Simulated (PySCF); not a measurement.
Gas-phase reaction: 3 BH2Cl + 3 N → BCl3 + 3 NH2 + 2 B

Method: PySCF energies plus ideal-gas RRHO corrections (1 bar). † marks an energy on the PBE0/def2-TZVP geometry and frequencies; other levels use their own. MP2 and CCSD(T) freeze the core. 6-31G* has spherical d functions here. Open shells (unrestricted): N (multiplicity 4), NH2 (multiplicity 2), B (multiplicity 2); the rest are closed-shell singlets. Spin-orbit splitting is ignored; it lowers the true energy and changes the entropy of B. B3LYP is the form with VWN-RPA correlation. BH2Cl: computed as isolated molecules; such fragments, hydroxides, amides, oligomers or adducts are transient or little studied in the gas. MP2 isn't extrapolated to the basis-set limit. CCSD(T) isn't extrapolated to the basis-set limit.

CCSD(T)/def2-SVP† gives ΔH°(298 K) = 252 kJ.

Problem. What do B3LYP/6-31G*, PBE0/def2-TZVP, MP2/def2-TZVPP† give?

Solution. B3LYP/6-31G*: 200 kJ; PBE0/def2-TZVP: 116 kJ; MP2/def2-TZVPP†: 180 kJ. For scale, ΔH°(298 K) is 252 kJ at this level, 128 kJ at ωB97M-V/def2-TZVP†, and runs from 5 to 639 kJ over the 20 levels computed.
